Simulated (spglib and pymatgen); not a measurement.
Simulated powder pattern, Fe Kα, λ = 1.93735 Å (kinematic, ideal powder, no thermal factors, no anomalous dispersion; the 14 strongest lines at most, above 1 %, up to 2θ = 90°):

```tsv
2θ (°)	I/Imax (%)
37.39	8.9
38.59	9.0
40.73	11
42.94	16
46.09	100
47.24	12
48.24	28
49.08	37
50.04	9.5
53.92	18
63.75	20
79.64	27
83.78	12
88.21	9.8
```

Question: Which structure gives this pattern?
A. Zr9(CoP2)2, P4/mbm (No. 127), a = b = 12.0872 Å, c = 3.6687 Å, α = β = γ = 90.00°
B. Zr4Co7Ge6, Im-3m (No. 229), a = b = c = 7.8238 Å, α = β = γ = 90.00°
C. Zr4CoP, P4/mcc (No. 124), a = b = 6.4181 Å, c = 5.4629 Å, α = β = γ = 90.00°
D. Zr4NiP, P4/mcc (No. 124), a = b = 6.4826 Å, c = 5.3554 Å, α = β = γ = 90.00°

Answer: A, Zr9(CoP2)2, P4/mbm (No. 127), a = b = 12.0872 Å, c = 3.6687 Å, α = β = γ = 90.00°

Other candidates: Zr4CoP, DFT-relaxed, Materials Project mp-1102006; Zr4Co7Ge6, DFT-relaxed, Materials Project mp-18135; Zr4NiP, DFT-relaxed, Materials Project mp-1103567.

Coordinates from mp-1207414 of the Materials Project (computed, not measured). (spglib and pymatgen; tolerance 0.01 Å.)
